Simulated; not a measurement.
Calculation: PBE (plane waves, PAW).

Input of a path-integral MD segment:

Input for a build of the program from before 0.2:
```yaml
crystal:
  lattice:
    - [8.507244, 0.0, 0.0]
    - [0.0, 8.507244, 0.0]
    - [0.0, 0.0, 8.507244]
  atoms:
    - { symbol: Mg, position_ang: [-0.12748744, -0.14136267, -0.06302734] }
    - { symbol: O, position_ang: [2.01325213, -0.08928837, -0.06858278] }
    - { symbol: Mg, position_ang: [-0.09219188, 2.00200855, 1.98529608] }
    - { symbol: O, position_ang: [1.98654676, 2.01029962, 2.05677615] }
    - { symbol: Mg, position_ang: [2.07934293, -0.09896618, 2.03764864] }
    - { symbol: O, position_ang: [-0.14855266, -0.12586586, 2.04396895] }
    - { symbol: Mg, position_ang: [2.00780546, 2.02474712, -0.04168363] }
    - { symbol: O, position_ang: [-0.11468549, 2.02439138, -0.03269606] }
    - { symbol: Mg, position_ang: [-0.15827583, -0.12136272, 4.18071411] }
    - { symbol: O, position_ang: [1.98450549, -0.13960368, 4.17764507] }
    - { symbol: Mg, position_ang: [-0.09872021, 2.00417252, 6.27062069] }
    - { symbol: O, position_ang: [2.02678363, 2.02297979, 6.25913239] }
    - { symbol: Mg, position_ang: [1.99137028, -0.07211724, 6.29460123] }
    - { symbol: O, position_ang: [-0.13938005, -0.08763321, 6.36631066] }
    - { symbol: Mg, position_ang: [1.96339682, 1.99814186, 4.14757246] }
    - { symbol: O, position_ang: [-0.14932202, 2.02128289, 4.18249404] }
    - { symbol: Mg, position_ang: [-0.15053799, 4.09411691, -0.04223722] }
    - { symbol: O, position_ang: [2.01837758, 4.15208096, 0.00026064] }
    - { symbol: Mg, position_ang: [-0.08229265, 6.28710861, 2.00540122] }
    - { symbol: O, position_ang: [2.00048249, 6.31713122, 1.99891624] }
    - { symbol: Mg, position_ang: [1.99646386, 4.16035808, 2.01219792] }
    - { symbol: O, position_ang: [-0.08695491, 4.15940845, 2.01299883] }
    - { symbol: Mg, position_ang: [2.00272043, 6.26211824, -0.12062154] }
    - { symbol: O, position_ang: [-0.12891452, 6.30444199, -0.07301533] }
    - { symbol: Mg, position_ang: [-0.12648487, 4.15809151, 4.16214299] }
    - { symbol: O, position_ang: [1.97437058, 4.14333032, 4.18696994] }
    - { symbol: Mg, position_ang: [-0.14905089, 6.23168566, 6.28775476] }
    - { symbol: O, position_ang: [1.96179375, 6.31761221, 6.28711914] }
    - { symbol: Mg, position_ang: [2.04585532, 4.12516703, 6.22858016] }
    - { symbol: O, position_ang: [-0.04081254, 4.09042273, 6.3310264] }
    - { symbol: Mg, position_ang: [2.06761745, 6.29757934, 4.22407167] }
    - { symbol: O, position_ang: [-0.11128965, 6.26148664, 4.2192811] }
    - { symbol: Mg, position_ang: [4.13998956, -0.10677633, -0.07790772] }
    - { symbol: O, position_ang: [6.25371459, -0.08846226, -0.0396828] }
    - { symbol: Mg, position_ang: [4.14939363, 1.98827317, 2.04243936] }
    - { symbol: O, position_ang: [6.24383315, 2.0635962, 2.05133961] }
    - { symbol: Mg, position_ang: [6.24566787, -0.07842621, 2.06640711] }
    - { symbol: O, position_ang: [4.14931549, -0.10810989, 2.04459978] }
    - { symbol: Mg, position_ang: [6.2795735, 2.05215027, -0.08190675] }
    - { symbol: O, position_ang: [4.16272642, 2.03150471, -0.05257282] }
    - { symbol: Mg, position_ang: [4.08608318, -0.12844182, 4.17746292] }
    - { symbol: O, position_ang: [6.25566181, -0.10629443, 4.10866946] }
    - { symbol: Mg, position_ang: [4.11618795, 2.01363716, 6.2617443] }
    - { symbol: O, position_ang: [6.22648147, 2.00584444, 6.32039814] }
    - { symbol: Mg, position_ang: [6.26270057, -0.05088976, 6.28223555] }
    - { symbol: O, position_ang: [4.11475647, -0.09028175, 6.2804924] }
    - { symbol: Mg, position_ang: [6.22839436, 1.9797436, 4.13684171] }
    - { symbol: O, position_ang: [4.1054733, 1.98603666, 4.17265639] }
    - { symbol: Mg, position_ang: [4.15359726, 4.11410752, -0.04333009] }
    - { symbol: O, position_ang: [6.21914538, 4.22071668, -0.120923] }
    - { symbol: Mg, position_ang: [4.15881048, 6.26405809, 2.04208952] }
    - { symbol: O, position_ang: [6.26190932, 6.28576183, 2.08866033] }
    - { symbol: Mg, position_ang: [6.29548979, 4.17445344, 2.00847879] }
    - { symbol: O, position_ang: [4.16792408, 4.15028775, 2.06769719] }
    - { symbol: Mg, position_ang: [6.19019265, 6.3606131, -0.06574885] }
    - { symbol: O, position_ang: [4.12297632, 6.26830868, -0.08260343] }
    - { symbol: Mg, position_ang: [4.13847286, 4.08017625, 4.23497874] }
    - { symbol: O, position_ang: [6.31223995, 4.11650993, 4.19422742] }
    - { symbol: Mg, position_ang: [4.15482176, 6.25839535, 6.34203408] }
    - { symbol: O, position_ang: [6.28000904, 6.33823325, 6.2791986] }
    - { symbol: Mg, position_ang: [6.30366111, 4.14719313, 6.27095223] }
    - { symbol: O, position_ang: [4.11771707, 4.19276708, 6.31081379] }
    - { symbol: Mg, position_ang: [6.23211818, 6.27234972, 4.17619423] }
    - { symbol: O, position_ang: [4.14182201, 6.35979031, 4.14323124] }
kpoints:
  mp_grid: { grid: [1, 1, 1] }
basis:
  ecutwfc: 420
  ecutrho_ratio: 4
  xc_grid: 2
hamiltonian:
  xc: pbe
  pseudopotentials: { kind: paw }
scf:
  occupations: { method: fermi_dirac, width: 0.02 }
  n_bands: 269
  lower_state_search: "off"
md:
  timestep: 1.0
  n_steps: 210
  ensemble: nvt_langevin
  temperature: 100.0
  friction: 0.0234
  initial_velocities: maxwell_boltzmann
  seed: 252756
  beads: auto
  quantum_up_to: 780.0
output:
  stress: true
```

Lines of its output, one a step:

```
12 beads hold the quantum spread of springs up to 780 cm⁻¹ to 0.96 % (root mean square; 2.7 % at the most)
md step     0: t =     0.00 fs  T =    98.4 K  F+E_penalty+E_count = -79810.96582676 eV  E_kin = 0.814338 eV  of the centre of 12 beads  E_kin of the nuclei = 0.827264 eV  beads 0.0000 Å about it  conserved = -79800.98395559 eV  P_inst = 0.7580 GPa  (8 SCF ite…
md step     1: t =     1.00 fs  T =    96.9 K  F+E_penalty+E_count = -79810.92160222 eV  E_kin = 0.801807 eV  of the centre of 12 beads  E_kin of the nuclei = 0.850982 eV  beads 0.0082 Å about it  conserved = -79800.98361756 eV  P_inst = 0.7918 GPa  (96 SCF it…
md step     2: t =     2.00 fs  T =    95.5 K  F+E_penalty+E_count = -79810.83812778 eV  E_kin = 0.789869 eV  of the centre of 12 beads  E_kin of the nuclei = 0.914123 eV  beads 0.0158 Å about it  conserved = -79800.98333107 eV  P_inst = 0.8561 GPa  (96 SCF it…
md step     3: t =     3.00 fs  T =    92.1 K  F+E_penalty+E_count = -79810.72567237 eV  E_kin = 0.762181 eV  of the centre of 12 beads  E_kin of the nuclei = 1.005780 eV  beads 0.0227 Å about it  conserved = -79800.98321927 eV  P_inst = 0.9417 GPa  (96 SCF it…
md step     4: t =     4.00 fs  T =    89.3 K  F+E_penalty+E_count = -79810.59707211 eV  E_kin = 0.738749 eV  of the centre of 12 beads  E_kin of the nuclei = 1.114978 eV  beads 0.0287 Å about it  conserved = -79800.98254505 eV  P_inst = 1.0395 GPa  (96 SCF it…
md step     5: t =     5.00 fs  T =    94.5 K  F+E_penalty+E_count = -79810.46508020 eV  E_kin = 0.781449 eV  of the centre of 12 beads  E_kin of the nuclei = 1.229489 eV  beads 0.0339 Å about it  conserved = -79800.98279883 eV  P_inst = 1.1417 GPa  (96 SCF it…
md step     6: t =     6.00 fs  T =    91.6 K  F+E_penalty+E_count = -79810.33118467 eV  E_kin = 0.758096 eV  of the centre of 12 beads  E_kin of the nuclei = 1.346702 eV  beads 0.0385 Å about it  conserved = -79800.98250158 eV  P_inst = 1.2464 GPa  (96 SCF it…
md step     7: t =     7.00 fs  T =    84.7 K  F+E_penalty+E_count = -79810.20024169 eV  E_kin = 0.700774 eV  of the centre of 12 beads  E_kin of the nuclei = 1.463899 eV  beads 0.0426 Å about it  conserved = -79800.98261119 eV  P_inst = 1.3487 GPa  (96 SCF it…
md step     8: t =     8.00 fs  T =    81.4 K  F+E_penalty+E_count = -79810.07483154 eV  E_kin = 0.673202 eV  of the centre of 12 beads  E_kin of the nuclei = 1.579686 eV  beads 0.0462 Å about it  conserved = -79800.98277135 eV  P_inst = 1.4462 GPa  (96 SCF it…
md step     9: t =     9.00 fs  T =    88.1 K  F+E_penalty+E_count = -79809.95526893 eV  E_kin = 0.728888 eV  of the centre of 12 beads  E_kin of the nuclei = 1.692036 eV  beads 0.0494 Å about it  conserved = -79800.98284129 eV  P_inst = 1.5411 GPa  (96 SCF it…
md step    10: t =    10.00 fs  T =    95.0 K  F+E_penalty+E_count = -79809.84109288 eV  E_kin = 0.785570 eV  of the centre of 12 beads  E_kin of the nuclei = 1.801793 eV  beads 0.0525 Å about it  conserved = -79800.98292888 eV  P_inst = 1.6348 GPa  (96 SCF it…
md step    11: t =    11.00 fs  T =    94.3 K  F+E_penalty+E_count = -79809.73981484 eV  E_kin = 0.779913 eV  of the centre of 12 beads  E_kin of the nuclei = 1.901704 eV  beads 0.0552 Å about it  conserved = -79800.98259116 eV  P_inst = 1.7201 GPa  (95 SCF it…
md step    12: t =    12.00 fs  T =    94.7 K  F+E_penalty+E_count = -79809.65662420 eV  E_kin = 0.783061 eV  of the centre of 12 beads  E_kin of the nuclei = 1.987106 eV  beads 0.0573 Å about it  conserved = -79800.98264918 eV  P_inst = 1.7905 GPa  (96 SCF it…
md step    13: t =    13.00 fs  T =    96.5 K  F+E_penalty+E_count = -79809.58604212 eV  E_kin = 0.797897 eV  of the centre of 12 beads  E_kin of the nuclei = 2.061724 eV  beads 0.0592 Å about it  conserved = -79800.98284538 eV  P_inst = 1.8504 GPa  (96 SCF it…
md step    14: t =    14.00 fs  T =    96.2 K  F+E_penalty+E_count = -79809.53022994 eV  E_kin = 0.796085 eV  of the centre of 12 beads  E_kin of the nuclei = 2.122660 eV  beads 0.0607 Å about it  conserved = -79800.98293159 eV  P_inst = 1.8998 GPa  (96 SCF it…
md step    15: t =    15.00 fs  T =   100.9 K  F+E_penalty+E_count = -79809.49440648 eV  E_kin = 0.834767 eV  of the centre of 12 beads  E_kin of the nuclei = 2.165511 eV  beads 0.0617 Å about it  conserved = -79800.98292538 eV  P_inst = 1.9333 GPa  (96 SCF it…
md step    16: t =    16.00 fs  T =    97.7 K  F+E_penalty+E_count = -79809.47352603 eV  E_kin = 0.807839 eV  of the centre of 12 beads  E_kin of the nuclei = 2.194151 eV  beads 0.0625 Å about it  conserved = -79800.98284269 eV  P_inst = 1.9535 GPa  (96 SCF it…
md step    17: t =    17.00 fs  T =    96.4 K  F+E_penalty+E_count = -79809.46531137 eV  E_kin = 0.797725 eV  of the centre of 12 beads  E_kin of the nuclei = 2.211812 eV  beads 0.0630 Å about it  conserved = -79800.98332304 eV  P_inst = 1.9624 GPa  (96 SCF it…
md step    18: t =    18.00 fs  T =    97.0 K  F+E_penalty+E_count = -79809.47149938 eV  E_kin = 0.802789 eV  of the centre of 12 beads  E_kin of the nuclei = 2.218580 eV  beads 0.0634 Å about it  conserved = -79800.98361572 eV  P_inst = 1.9605 GPa  (96 SCF it…
md step    19: t =    19.00 fs  T =   100.8 K  F+E_penalty+E_count = -79809.48839025 eV  E_kin = 0.833871 eV  of the centre of 12 beads  E_kin of the nuclei = 2.218878 eV  beads 0.0638 Å about it  conserved = -79800.98342610 eV  P_inst = 1.9502 GPa  (96 SCF it…
md step    20: t =    20.00 fs  T =    97.1 K  F+E_penalty+E_count = -79809.51032527 eV  E_kin = 0.803448 eV  of the centre of 12 beads  E_kin of the nuclei = 2.216071 eV  beads 0.0640 Å about it  conserved = -79800.98375325 eV  P_inst = 1.9340 GPa  (96 SCF it…
md step    21: t =    21.00 fs  T =   106.0 K  F+E_penalty+E_count = -79809.53464354 eV  E_kin = 0.876557 eV  of the centre of 12 beads  E_kin of the nuclei = 2.212433 eV  beads 0.0642 Å about it  conserved = -79800.98391577 eV  P_inst = 1.9150 GPa  (96 SCF it…
md step    22: t =    22.00 fs  T =   107.4 K  F+E_penalty+E_count = -79809.55979107 eV  E_kin = 0.888541 eV  of the centre of 12 beads  E_kin of the nuclei = 2.208626 eV  beads 0.0643 Å about it  conserved = -79800.98402662 eV  P_inst = 1.8929 GPa  (96 SCF it…
md step    23: t =    23.00 fs  T =   114.4 K  F+E_penalty+E_count = -79809.57444304 eV  E_kin = 0.946737 eV  of the centre of 12 beads  E_kin of the nuclei = 2.216307 eV  beads 0.0646 Å about it  conserved = -79800.98399225 eV  P_inst = 1.8776 GPa  (96 SCF it…
md step    24: t =    24.00 fs  T =   116.3 K  F+E_penalty+E_count = -79809.58614161 eV  E_kin = 0.961785 eV  of the centre of 12 beads  E_kin of the nuclei = 2.228799 eV  beads 0.0650 Å about it  conserved = -79800.98402295 eV  P_inst = 1.8665 GPa  (96 SCF it…
md step    25: t =    25.00 fs  T =   117.6 K  F+E_penalty+E_count = -79809.59914520 eV  E_kin = 0.972724 eV  of the centre of 12 beads  E_kin of the nuclei = 2.239630 eV  beads 0.0653 Å about it  conserved = -79800.98376949 eV  P_inst = 1.8560 GPa  (96 SCF it…
md step    26: t =    26.00 fs  T =   116.0 K  F+E_penalty+E_count = -79809.61269172 eV  E_kin = 0.959917 eV  of the centre of 12 beads  E_kin of the nuclei = 2.247686 eV  beads 0.0655 Å about it  conserved = -79800.98357922 eV  P_inst = 1.8462 GPa  (96 SCF it…
md step    27: t =    27.00 fs  T =   115.2 K  F+E_penalty+E_count = -79809.62943878 eV  E_kin = 0.952831 eV  of the centre of 12 beads  E_kin of the nuclei = 2.250196 eV  beads 0.0655 Å about it  conserved = -79800.98381492 eV  P_inst = 1.8354 GPa  (96 SCF it…
md step    28: t =    28.00 fs  T =   114.7 K  F+E_penalty+E_count = -79809.64236217 eV  E_kin = 0.949129 eV  of the centre of 12 beads  E_kin of the nuclei = 2.256277 eV  beads 0.0657 Å about it  conserved = -79800.98372902 eV  P_inst = 1.8283 GPa  (96 SCF it…
md step    29: t =    29.00 fs  T =   116.0 K  F+E_penalty+E_count = -79809.65840049 eV  E_kin = 0.959273 eV  of the centre of 12 beads  E_kin of the nuclei = 2.258865 eV  beads 0.0658 Å about it  conserved = -79800.98359024 eV  P_inst = 1.8165 GPa  (96 SCF it…
md step    30: t =    30.00 fs  T =   117.5 K  F+E_penalty+E_count = -79809.68882442 eV  E_kin = 0.972146 eV  of the centre of 12 beads  E_kin of the nuclei = 2.246227 eV  beads 0.0656 Å about it  conserved = -79800.98404461 eV  P_inst = 1.7928 GPa  (96 SCF it…
md step    31: t =    31.00 fs  T =   128.2 K  F+E_penalty+E_count = -79809.72371866 eV  E_kin = 1.060316 eV  of the centre of 12 beads  E_kin of the nuclei = 2.226029 eV  beads 0.0654 Å about it  conserved = -79800.98424686 eV  P_inst = 1.7636 GPa  (96 SCF it…
md step    32: t =    32.00 fs  T =   124.7 K  F+E_penalty+E_count = -79809.75023959 eV  E_kin = 1.031738 eV  of the centre of 12 beads  E_kin of the nuclei = 2.208187 eV  beads 0.0651 Å about it  conserved = -79800.98449554 eV  P_inst = 1.7394 GPa  (96 SCF it…
md step    33: t =    33.00 fs  T =   126.5 K  F+E_penalty+E_count = -79809.76972060 eV  E_kin = 1.046594 eV  of the centre of 12 beads  E_kin of the nuclei = 2.193001 eV  beads 0.0648 Å about it  conserved = -79800.98424561 eV  P_inst = 1.7204 GPa  (96 SCF it…
md step    34: t =
```
